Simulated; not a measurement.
Process, species as SMILES: [CH3][Ge]([CH3])([CH3])[NH3+] -> CC[NH+](C)[GeH3]
Geometries: B3LYP-D3(BJ)/def2-TZVP minima from the program, one conformer each, not searched for the lowest. Frequencies are from the program.

Wanted: isomerisation energy (0 K, with B3LYP-D3(BJ) harmonic zero-point energies), in kJ/mol. Valence correlation only, unless marked. No spin-orbit coupling. The frozen core is the preceding noble-gas configuration, with the filled d and f shells of earlier blocks. Non-relativistic. Basis-set limits of correlation are two-point, X^-3; Hartree-Fock from the larger set.

```
level                                program  isomerisation energy (kJ/mol)  minus last row
----------------------------  --------------  -----------------------------  --------------
HF/cc-pVDZ                           unnamed                          131.6           -28.3
B3LYP-D3(BJ)/def2-TZVPD      unnamed + dftd3                          153.3            -6.6
HSE06-D3(BJ)/def2-TZVPD      unnamed + dftd3                          161.9             2.0
B2GP-PLYP-D4/def2-TZVPD      unnamed + dftd4                          156.5            -3.4
B2PLYP/def2-TZVPD                    unnamed                          157.9            -2.0
SCS-MP2/cc-pVQZ                      unnamed                          155.8            -4.1
CCSD(T)/CBS(cc-pVTZ,cc-pVQZ)         unnamed                          159.9             0.0
```
